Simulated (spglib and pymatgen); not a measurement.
An unreduced description of a crystal follows.

```yaml
crystal:
  lattice:
    - [0.00000, 0.00000, -4.97981]
    - [5.66235, 11.79261, 4.97981]
    - [5.66235, 0.00000, 0.00000]
  atoms:
    - { symbol: Bi, position: [0.57190, 0.40710, 0.72693] }
    - { symbol: Bi, position: [0.12422, 0.40710, 0.22693] }
    - { symbol: Bi, position: [0.12422, 0.90710, 0.22693] }
    - { symbol: Bi, position: [0.57190, 0.90710, 0.72693] }
    - { symbol: O, position: [0.03628, 0.60192, 0.42706] }
    - { symbol: O, position: [0.04948, 0.60192, 0.92706] }
    - { symbol: O, position: [0.33744, 0.30926, 0.15834] }
    - { symbol: O, position: [0.64664, 0.71228, 0.81670] }
    - { symbol: O, position: [0.53312, 0.50494, 0.29552] }
    - { symbol: O, position: [0.16300, 0.80926, 0.99120] }
    - { symbol: O, position: [0.16300, 0.30926, 0.65834] }
    - { symbol: O, position: [0.65984, 0.21228, 0.52680] }
    - { symbol: O, position: [0.04948, 0.10192, 0.13716] }
    - { symbol: O, position: [0.35868, 0.50494, 0.79552] }
    - { symbol: O, position: [0.64664, 0.21228, 0.02680] }
    - { symbol: O, position: [0.53312, 0.00494, 0.96266] }
    - { symbol: O, position: [0.65984, 0.71228, 0.31670] }
    - { symbol: O, position: [0.33744, 0.80926, 0.49120] }
    - { symbol: O, position: [0.03628, 0.10192, 0.63716] }
    - { symbol: O, position: [0.35868, 0.00494, 0.46266] }
    - { symbol: Ta, position: [0.84806, 0.15710, 0.86097] }
    - { symbol: Ta, position: [0.84806, 0.65710, 0.09289] }
    - { symbol: Ta, position: [0.34806, 0.65710, 0.59289] }
    - { symbol: Ta, position: [0.34806, 0.15710, 0.36097] }
```

Reduce this cell to its standard setting and name the space group.

Orthorhombic, point group mmm, Pearson symbol oP24; the primitive cell holds 24 atoms. Sites, in one of the equivalent choices of origin:

Space group Pnna (No. 52); a = 5.662 Å, b = 11.793 Å, c = 4.980 Å, α = β = γ = 90.00°

```
atom  site  symmetry       x       y       z
----  ----  --------  ------  ------  ------
Ta      4d       2..  0.3660  0.2500  0.2500
Bi      4c       ..2  0.2500  0.0000  0.7238
O       8e         1  0.0836  0.5978  0.0872
O       8e         1  0.6450  0.1948  0.0066
```

Structure: Materials Project mp-30900, relaxed with DFT. Worked out with spglib and pymatgen to 0.01 Å.
